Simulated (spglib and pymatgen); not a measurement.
Space group P-3c1 (No. 165); a = 7.167 Å, b = 7.167 Å, c = 7.332 Å, α = 90.00°, β = 90.00°, γ = 120.00°

| atom | site | symmetry | x | y | z |
|---|---|---|---|---|---|
| La | 6f | .2. | 0.3418 | 0.3418 | 0.7500 |
| F | 2a | 32. | 0.0000 | 0.0000 | 0.2500 |
| F | 4d | 3.. | 0.6667 | 0.3333 | 0.1823 |
| F | 12g | 1 | 0.3118 | 0.3678 | 0.0814 |

In the conventional cell, repeated periodically, the F atom at (0.0000, 0.0000, 0.2500) of the first cell is removed; no atom relaxes.

Give the symmetry of the changed crystal and its independent sites.

Trigonal, point group 32 (order 6, from 12), Pearson symbol hP23. (No energy is implied.) Sites in one of the equivalent settings:

Space group P321 (No. 150); a = b = 7.1672 Å, c = 7.3318 Å, α = β = 90.00°, γ = 120.00°

```tsv
atom	site	symmetry	x	y	z
La	3f	.2.	0.3418	0.3418	0.5000
La	3e	.2.	0.0000	0.3418	0.0000
F	1b	32.	0.0000	0.0000	0.5000
F	2d	3..	0.6667	0.3333	0.4323
F	2d	3..	0.3333	0.6667	0.0677
F	6g	1	0.0560	0.3678	0.3314
F	6g	1	0.3678	0.3118	0.1686
```

The structure is the DFT-relaxed one (GGA, GGA+U or r2SCAN) of Materials Project entry mp-905. Analysis: spglib and pymatgen, 0.01 Å.
